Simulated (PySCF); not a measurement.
Gas-phase reaction: 4 SbH3 + 3 C4H8 (isobutene) ⇌ 4 Sb(CH3)3

Computed with PySCF and rigid-rotor harmonic-oscillator thermochemistry at 1 bar. † marks an energy on the PBE0/def2-TZVP geometry and frequencies. MP2 freezes the core. All species are closed-shell singlets. B3LYP is the form with VWN-RPA correlation. Sb: scalar-relativistic def2 core potential, no spin-orbit coupling. MP2 isn't extrapolated to the basis-set limit; its ΔH°(298 K) is -293.3 kJ in def2-SVP and -479.6 kJ in def2-TZVPP. The harmonic model lacks anharmonicity and excited electronic states, which grow with temperature; levels with a mode under 35 cm⁻¹ are left out. Internal rotation in C4H8 (isobutene) is treated as a harmonic vibration of one conformer, which makes the entropy rough. Soft modes under 120 cm⁻¹ make the harmonic entropy rough for Sb(CH3)3.

ΔH° and ΔS° at 298 K: B3LYP/def2-TZVP† -301 kJ, -369 J/K; M06-2X/def2-TZVP† -440 kJ, -369 J/K; MP2/def2-SVP† -293 kJ, -369 J/K; MP2/def2-TZVPP† -480 kJ, -369 J/K; PBE/def2-TZVP† -356 kJ, -369 J/K.

With the heat capacities included, give log10 K (1 bar) at 500, 800, 1400, 1800, 2500 K from B3LYP/def2-TZVP†, M06-2X/def2-TZVP†, MP2/def2-SVP†, MP2/def2-TZVPP†, PBE/def2-TZVP†.


| T (K) | B3LYP/def2-TZVP† | M06-2X/def2-TZVP† | MP2/def2-SVP† | MP2/def2-TZVPP† | PBE/def2-TZVP† |
|---|---|---|---|---|---|
| 500 | 12.5 | 27.0 | 11.7 | 31.1 | 18.2 |
| 800 | 1.3 | 10.4 | 0.8 | 13.0 | 4.9 |
| 1400 | -6.4 | -1.2 | -6.6 | 0.3 | -4.3 |
| 1800 | -8.5 | -4.5 | -8.7 | -3.3 | -6.9 |
| 2500 | -10.5 | -7.6 | -10.7 | -6.8 | -9.3 |
